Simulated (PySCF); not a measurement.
Ligand exchange on a metal centre used in film growth or etching (Zr F-OH). All species are isolated molecules in the gas phase. One relaxed conformer stands for each flexible species; it need not be the lowest.

The HOMO–LUMO gap from two functionals at the same geometries (r2SCAN-D4/def2-SVP), both in PySCF: PBE-D3(BJ)/def2-TZVP and B3LYP-D3(BJ)/def2-TZVP. B3LYP has the VWN-RPA correlation part, as in Gaussian. 

```
species                                  PBE-D3(BJ)/def2-TZVP (eV)  B3LYP-D3(BJ)/def2-TZVP (eV)
---------------------------------------  -------------------------  ---------------------------
0 of 4 F replaced by OH                                       7.89                        10.24
1 of 4 F replaced by OH                                       6.85                         8.97
2 of 4 F replaced by OH ([Zr(F)2(OH)2])                       6.75                         8.60
3 of 4 F replaced by OH ([Zr(F)(OH)3])                        6.38                         8.14
4 of 4 F replaced by OH                                       6.15                         7.91
```

Over these rows, drawn at random from the members with no instability flagged (it was tested for open shells, ions and some series alone), PBE minus B3LYP-D3(BJ): mean -1.97 eV, from -2.35 eV to -1.76 eV.
